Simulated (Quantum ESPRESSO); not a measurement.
Field gradients of KH from PBE PAW (JTH datasets; density from pw.x of a modified build of Quantum ESPRESSO, gradients reconstructed from it by a script). The input of pw.x:

```
&CONTROL
  calculation = 'scf'
  prefix = 'x'
  pseudo_dir = './pseudo'
  outdir = './out'
  tprnfor = .true.
/
&SYSTEM
  ibrav = 0
  nat = 2
  ntyp = 2
  ecutwfc = 60
  ecutrho = 240
  occupations = 'fixed'
  nbnd = 9
/
&ELECTRONS
  conv_thr = 1e-11
/
ATOMIC_SPECIES
K 39.098 K.GGA_PBE-JTH.UPF
H 1.008 H.GGA_PBE-JTH.UPF
CELL_PARAMETERS angstrom
    0.000000000000     2.822068750000     2.864612500000
    2.822068750000     0.000000000000     2.864612500000
    2.822068750000     2.822068750000     0.000000000000
ATOMIC_POSITIONS crystal
K      0.000000000000     0.000000000000     0.000000000000
H      0.500000000000     0.500000000000     0.500000000000
K_POINTS automatic
7 7 7 0 0 0
```
The cell was made here from a computed Materials Project entry: strained by +1 % along the cube axis and by -0.5 % across it, atoms relaxed (PBE without dispersion, pw.x of Quantum ESPRESSO, symmetry kept). The parent is KH in Fm-3m; whether this form has been observed was not checked. Stability against distortions was not tested.

Vzz is the sum of three terms, each taken along its main axis: the smooth valence density, the ions (nucleus and frozen core) with the augmentation charges of all other spheres, and the all-electron minus smooth density in the atom's own sphere. The split hangs on the datasets.  Cores are frozen. Against all-electron runs on small test molecules, this scheme's |Vzz| missed by +10 % on K.

```json
[
 {"site": "K (atom 1)", "smooth valence density": "0.003", "ions and other spheres": "-0.002", "own sphere": "?", "Vzz (a.u.)": "?"}
]
```

Question: Some entries are withheld; supply them.

Answer: 
- K (atom 1), own sphere: 0.027
- K (atom 1), Vzz (a.u.): 0.029
